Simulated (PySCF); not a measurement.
Gas-phase reaction: 3 Zn + C4H10 (n-butane) ⇌ 3 ZnCH3 + CH

Method: PySCF energies plus ideal-gas RRHO corrections (1 bar). S°(298 K) at PBE0/def2-TZVP differs from the NASA 1993 table for C4H10 (n-butane) (-9 J/mol/K); whether the harmonic model or the table's entry is off was not settled. † marks an energy on the PBE0/def2-TZVP geometry and frequencies; other levels use their own. Open shells (unrestricted): ZnCH3 (multiplicity 2), CH (multiplicity 2, electronic degeneracy 4); the rest are closed-shell singlets. Spin-orbit splitting is ignored; it lowers the true energy and changes the entropy of CH. B3LYP is the form with VWN-RPA correlation. Zn: all electrons, no relativistic terms. ZnCH3: computed as isolated molecules; such fragments, hydroxides, amides, oligomers or adducts are transient or little studied in the gas. The harmonic model lacks anharmonicity and excited electronic states, which grow with temperature; levels with a mode under 35 cm⁻¹ are left out. Internal rotation in C4H10 (n-butane) is treated as a harmonic vibration of one conformer, which makes the entropy rough. Warning, spin contamination: CH (B3LYP/def2-TZVP†, BLYP/def2-TZVP†, PBE/def2-SVP, PBE/def2-TZVP†).

ΔH° and ΔS° at 298 K: B3LYP/def2-TZVP† 957 kJ, 163 J/K; BLYP/def2-TZVP† 950 kJ, 163 J/K; PBE/def2-SVP 954 kJ, 165 J/K; PBE/def2-TZVP† 959 kJ, 163 J/K.

Question: With the heat capacities included, give log10 K (1 bar) at 500, 1000, 1200, 1600, 2500 K from B3LYP/def2-TZVP†, BLYP/def2-TZVP†, PBE/def2-SVP, PBE/def2-TZVP†.

Answer: 
```csv
T (K),B3LYP/def2-TZVP†,BLYP/def2-TZVP†,PBE/def2-SVP,PBE/def2-TZVP†
500,-91.3,-90.6,-90.9,-91.6
1000,-41.1,-40.8,-40.9,-41.2
1200,-32.8,-32.5,-32.6,-32.9
1600,-22.4,-22.2,-22.3,-22.5
2500,-11.5,-11.3,-11.3,-11.5
```
